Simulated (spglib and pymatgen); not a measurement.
## YAl3Ni: one structure

Space group Pnma (No. 62); a = 8.1096 Å, b = 4.0271 Å, c = 10.6083 Å, α = β = γ = 90.00°

```tsv
atom	site	symmetry	x	y	z
Y	4c	.m.	0.1866	0.2500	0.0093
Al	4c	.m.	0.0541	0.2500	0.5832
Al	4c	.m.	0.3851	0.2500	0.2838
Al	4c	.m.	0.1435	0.7500	0.2233
Ni	4c	.m.	0.1069	0.2500	0.3575
```

Which reflections appear in the electron diffraction pattern down [112]?

one of each Friedel pair, out to 0.91 1/Å (kinematic intensities, thin crystal, no double diffraction; above 0.5 % of the strongest):

```
hkl      g (1/Å)  d (Å)  I (%)
-------  -------  -----  -----
2 0 -1     0.264  3.788     25
1 1 -1     0.293  3.415     24
3 -1 -1    0.455  2.196    100
3 1 -2     0.484  2.067     11
4 0 -2     0.528  1.894     41
2 -2 0     0.554  1.803    2.9
2 2 -2     0.586  1.707     11
5 -1 -2    0.691  1.447     13
4 -2 -1    0.706  1.416    1.9
5 1 -3     0.722  1.384     18
4 2 -3     0.755  1.325    0.7
1 -3 1     0.761  1.314    3.6
1 3 -2     0.778  1.285    0.7
6 0 -3     0.792  1.263    5.6
3 3 -3     0.879  1.138    4.8
6 -2 -2    0.911  1.098    5.9
```

Structure: Materials Project mp-4054, relaxed with DFT. Worked out with spglib and pymatgen to 0.01 Å.
